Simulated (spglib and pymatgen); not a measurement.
Space group Pnma (No. 62); a = 6.3122 Å, b = 4.0278 Å, c = 9.5333 Å, α = 90.00°, β = 90.00°, γ = 90.00°

```
atom  site  symmetry       x       y       z
----  ----  --------  ------  ------  ------
Sc      4c       .m.  0.2394  0.2500  0.6820
Si      4c       .m.  0.2325  0.2500  0.9716
Si      4c       .m.  0.4556  0.2500  0.3418
Rh      4c       .m.  0.0839  0.2500  0.4007
```

Question: List all atoms of the conventional cell.

Answer: 16 atoms, in fractional coordinates:

```tsv
atom	x	y	z
Sc	0.2394	0.2500	0.6820
Sc	0.2606	0.7500	0.1820
Sc	0.7394	0.2500	0.8180
Sc	0.7606	0.7500	0.3180
Si	0.2325	0.2500	0.9716
Si	0.2675	0.7500	0.4716
Si	0.7325	0.2500	0.5284
Si	0.7675	0.7500	0.0284
Si	0.0444	0.7500	0.8418
Si	0.4556	0.2500	0.3418
Si	0.5444	0.7500	0.6582
Si	0.9556	0.2500	0.1582
Rh	0.0839	0.2500	0.4007
Rh	0.4161	0.7500	0.9007
Rh	0.5839	0.2500	0.0993
Rh	0.9161	0.7500	0.5993
```

Structure: Materials Project mp-22307, relaxed with DFT. Worked out with spglib and pymatgen to 0.01 Å.
